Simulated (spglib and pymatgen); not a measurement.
# ZnP2 in P4₃2₁2

```cif
data_P16Zn8
_chemical_formula_sum 'Zn8 P16'
_space_group_name_H-M_alt 'P43212'
_space_group_IT_number 96
_space_group_name_Hall 'P 4nw 2abw'
_cell_length_a 5.05272
_cell_length_b 5.05272
_cell_length_c 18.41534
_cell_angle_alpha 90.000
_cell_angle_beta 90.000
_cell_angle_gamma 90.000
loop_
_atom_site_label
_atom_site_type_symbol
_atom_site_symmetry_multiplicity
_atom_site_Wyckoff_symbol
_atom_site_fract_x
_atom_site_fract_y
_atom_site_fract_z
_atom_site_occupancy
Zn1 Zn 8 b 0.15500 0.36304 0.30083 1
P1 P 8 b 0.48163 0.49051 0.12596 1
P2 P 8 b 0.30269 0.18073 0.19075 1
```

Do the factor-group analysis of the Γ-point phonons.

Point group 422, 24 atoms in the primitive cell, 72 modes. Γ = 9A1 + 9A2 + 9B1 + 9B2 + 18E. Acoustic: A2 + E. IR active: 8A2 + 17E. Raman active: 9A1 + 9B1 + 9B2 + 17E. Silent: none. (Labels as in phonopy's character tables, standard setting.)

The structure is the DFT-relaxed one (GGA, GGA+U or r2SCAN) of Materials Project entry mp-11025. By spglib and pymatgen, symprec 0.01 Å.
